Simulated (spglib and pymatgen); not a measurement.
Space group Fm-3m (No. 225); a = b = c = 8.5925 Å, α = β = γ = 90.00°

```
atom  site  symmetry       x       y       z
----  ----  --------  ------  ------  ------
Ba      8c      -43m  0.2500  0.2500  0.2500
Nd      4a      m-3m  0.0000  0.0000  0.0000
Ir      4b      m-3m  0.5000  0.5000  0.5000
O      24e      4m.m  0.0000  0.0000  0.2691
```

Generate every atomic position in the conventional cell.

40 atoms, in fractional coordinates:

```
atom       x       y       z
----  ------  ------  ------
Ba    0.2500  0.2500  0.2500
Ba    0.2500  0.2500  0.7500
Ba    0.2500  0.7500  0.2500
Ba    0.2500  0.7500  0.7500
Ba    0.7500  0.2500  0.2500
Ba    0.7500  0.2500  0.7500
Ba    0.7500  0.7500  0.2500
Ba    0.7500  0.7500  0.7500
Nd    0.0000  0.0000  0.0000
Nd    0.0000  0.5000  0.5000
Nd    0.5000  0.0000  0.5000
Nd    0.5000  0.5000  0.0000
Ir    0.0000  0.0000  0.5000
Ir    0.0000  0.5000  0.0000
Ir    0.5000  0.0000  0.0000
Ir    0.5000  0.5000  0.5000
O     0.0000  0.0000  0.2691
O     0.0000  0.0000  0.7309
O     0.0000  0.2309  0.5000
O     0.0000  0.2691  0.0000
O     0.0000  0.5000  0.2309
O     0.0000  0.5000  0.7691
O     0.0000  0.7309  0.0000
O     0.0000  0.7691  0.5000
O     0.2309  0.0000  0.5000
O     0.2309  0.5000  0.0000
O     0.2691  0.0000  0.0000
O     0.2691  0.5000  0.5000
O     0.5000  0.0000  0.2309
O     0.5000  0.0000  0.7691
O     0.5000  0.2309  0.0000
O     0.5000  0.2691  0.5000
O     0.5000  0.5000  0.2691
O     0.5000  0.5000  0.7309
O     0.5000  0.7309  0.5000
O     0.5000  0.7691  0.0000
O     0.7309  0.0000  0.0000
O     0.7309  0.5000  0.5000
O     0.7691  0.0000  0.5000
O     0.7691  0.5000  0.0000
```

Coordinates from mp-1079169 of the Materials Project (computed, not measured). (spglib and pymatgen; tolerance 0.01 Å.)
